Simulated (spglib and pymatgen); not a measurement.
Space group Pbam (No. 55); a = 6.888 Å, b = 11.803 Å, c = 3.799 Å, α = β = γ = 90.00°

```
atom  site  symmetry       x       y       z
----  ----  --------  ------  ------  ------
Na      4h       ..m  0.4147  0.1815  0.5000
Mg      2a     ..2/m  0.0000  0.0000  0.0000
Cl      4g       ..m  0.1201  0.1966  0.0000
Cl      4h       ..m  0.2622  0.4563  0.5000
```

The cell is strained by +2 % along [001]; perpendicular directions and fractional coordinates are kept.

What space group results, and how do the sites split?

Orthorhombic, point group mmm (order 8, from 8), Pearson symbol oP14. (No energy is implied.) Sites in one of the equivalent settings:

Space group Pbam (No. 55); a = 6.888 Å, b = 11.803 Å, c = 3.875 Å, α = 90.00°, β = 90.00°, γ = 90.00°

| atom | site | symmetry | x | y | z |
|---|---|---|---|---|---|
| Na | 4h | ..m | 0.4147 | 0.1815 | 0.5000 |
| Mg | 2a | ..2/m | 0.0000 | 0.0000 | 0.0000 |
| Cl | 4g | ..m | 0.1201 | 0.1966 | 0.0000 |
| Cl | 4h | ..m | 0.2622 | 0.4563 | 0.5000 |

Structure: Materials Project mp-28657, relaxed with DFT. (spglib and pymatgen; tolerance 0.01 Å.)
